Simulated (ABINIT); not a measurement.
A self-consistent single point of CdS (P1, 2 atoms in the cell) with ABINIT.

Method of the run: LDA (PW92), PAW (JTH v2.0 LDA PAW) (plane waves; ABINIT).

```
CELL_PARAMETERS angstrom
      0.00000     2.94295     2.94295
      2.94295     0.00000     2.94295
      2.94295     2.94295     0.00000
ATOMIC_POSITIONS crystal
  Cd 0.99446 0.00244 0.99792
  S  0.25554 0.24756 0.25208
```

Reference input (self-consistent single point, DFT, PBE, plane waves, PAW (JTH v2.0 PBE PAW)): pseudos = [Cd.GGA_PBE-JTH.xml, S.GGA_PBE-JTH.xml]; ecut = 42 Ry; pawecutdg = 84 Ry; occopt = 3; tsmear = 0.00183747 Ha; ngkpt = 7 7 7; nshiftk = 1; shiftk = 0 0 0; potentials = JTH v2.0 PBE PAW; nband = 14; kptopt = 1; nstep = 100. This run's input differs from it in these lines:

```diff
@@ -1,4 +1,4 @@
-# CdS, JTH v2.0 PBE PAW
+# CdS, JTH v2.0 LDA PAW
 pp_dirpath "./"
-pseudos "Cd.GGA_PBE-JTH.xml, S.GGA_PBE-JTH.xml"
+pseudos "Cd.LDA_PW-JTH.xml, S.LDA_PW-JTH.xml"
 acell 3*1.0 Angstrom
```

Its files differ too (potentials: JTH v2.0 PBE PAW → JTH v2.0 LDA PAW).

Output, abridged:

```
--- !BeginCycle
solver: {iscf: 17, nstep: 100, nline: 4, wfoptalg: 10, }
tolerances: {tolvrs: 1.00E-11, }
...

     iter   Etot(hartree)      deltaE(h)  residm     nres2
 ETOT  1  -58.026987635733    -5.803E+01 1.724E-01 5.409E+00
 ETOT  2  -58.090364341537    -6.338E-02 3.152E-02 8.513E-01
 ETOT  3  -58.090147363428     2.170E-04 1.425E-02 2.943E-01
 ETOT  4  -58.090508632899    -3.613E-04 1.694E-02 4.893E-02
 ETOT  5  -58.090618537514    -1.099E-04 7.112E-02 9.838E-04
   [... 10 lines left out ...]
 ETOT 16  -58.090657607801    -8.141E-10 6.649E-03 3.142E-10
 ETOT 17  -58.090657608143    -3.413E-10 6.826E-03 3.796E-10
 ETOT 18  -58.090657608286    -1.432E-10 4.498E-03 4.175E-11
 ETOT 19  -58.090657608347    -6.126E-11 4.881E-03 9.591E-12
 At SCF step   19       nres2   =  9.59E-12 < tolvrs=  1.00E-11 =>converged.

 Cartesian components of stress tensor (hartree/bohr^3)
  sigma(1 1)=  1.29170911E-04  sigma(3 2)= -2.72672440E-06
  sigma(2 2)=  1.30542666E-04  sigma(3 1)=  2.26820855E-05
  sigma(3 3)=  1.29328706E-04  sigma(2 1)=  9.42895100E-06

 ----iterations are completed or convergence reached----

 reduced coordinates (array xred) for    2 atoms
       0.994464000000      0.002441000000      0.997920000000
       0.255536000000      0.247559000000      0.252080000000
 cartesian forces (eV/Angstrom) at end:
    1     -0.02258891295793     0.19254379626314     0.07846624460419
    2      0.02258891295793    -0.19254379626314    -0.07846624460419
 frms,max,avg= 1.2074812E-01 1.9254380E-01  -1.707E-04 -1.655E-03  1.100E-03 e/A
   [... lines left out ...]
 Fermi (or HOMO) energy (eV) =   3.56247   Average Vxc (eV)=  -9.22504
   [... lines left out ...]
'-kT*entropy'       : -1.49682049801934E-07
total_energy        : -5.80906590848797E+01
total_energy_eV     : -1.58072722303906E+03
...

-Cartesian components of stress tensor (GPa)         [Pressure= -3.8153E+00 GPa]
- sigma(1 1)=  3.80033876E+00  sigma(3 2)= -8.02229879E-02
- sigma(2 2)=  3.84069719E+00  sigma(3 1)=  6.67329882E-01
- sigma(3 3)=  3.80498125E+00  sigma(2 1)=  2.77409269E-01

 Calculation completed.
```

The run converged in 19 iterations. 

The starting cell comes from a database of computed structures (which also holds hypothetical and non-ambient phases and stackings), without a prior relaxation at this level. Its atoms were displaced at random from the sites of space group no. 216. With a pressure of about -4 GPa the cell is away from its equilibrium volume at this level.

These are the values that this program gave, and no reference: the one-centre exchange-correlation terms come from a truncated expansion.

Cost on one core of a shared machine: roughly 4 min.
